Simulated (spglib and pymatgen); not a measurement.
Simulated powder pattern, Cu Kα1, λ = 1.54056 Å (kinematic, ideal powder, no thermal factors, no anomalous dispersion; the 14 strongest lines at most, above 1 %, up to 2θ = 90°):

```tsv
2θ (°)	I/Imax (%)
16.50	19
24.67	36
25.55	100
27.81	75
28.89	34
29.83	45
38.57	15
43.97	26
45.10	35
45.42	22
50.59	36
52.49	19
57.52	23
69.24	14
```

Problem. To which candidate does the pattern belong?
A. CsCoCuF6, Imma (No. 74), a = 7.2854 Å, b = 7.4952 Å, c = 10.3293 Å, α = β = γ = 90.00°
B. CsVCuF6, Imma (No. 74), a = 7.2344 Å, b = 7.6200 Å, c = 10.7127 Å, α = β = γ = 90.00°
C. Cs2Cu3SnF12, R-3m, hexagonal axes (No. 166), a = b = 7.2108 Å, c = 20.9888 Å, α = β = 90.00°, γ = 120.00°
D. CsInCuF6, Imma (No. 74), a = 7.4408 Å, b = 7.8948 Å, c = 10.9864 Å, α = β = γ = 90.00°

Solution. C, Cs2Cu3SnF12, R-3m, hexagonal axes (No. 166), a = b = 7.2108 Å, c = 20.9888 Å, α = β = 90.00°, γ = 120.00°

Other candidates: CsCoCuF6, DFT-relaxed, Materials Project mp-1225979; CsInCuF6, DFT-relaxed, Materials Project mp-1225976; CsVCuF6, DFT-relaxed, Materials Project mp-1229021.

The structure is the DFT-relaxed one (GGA, GGA+U or r2SCAN) of Materials Project entry mp-1106088. Analysis: spglib and pymatgen, 0.01 Å.
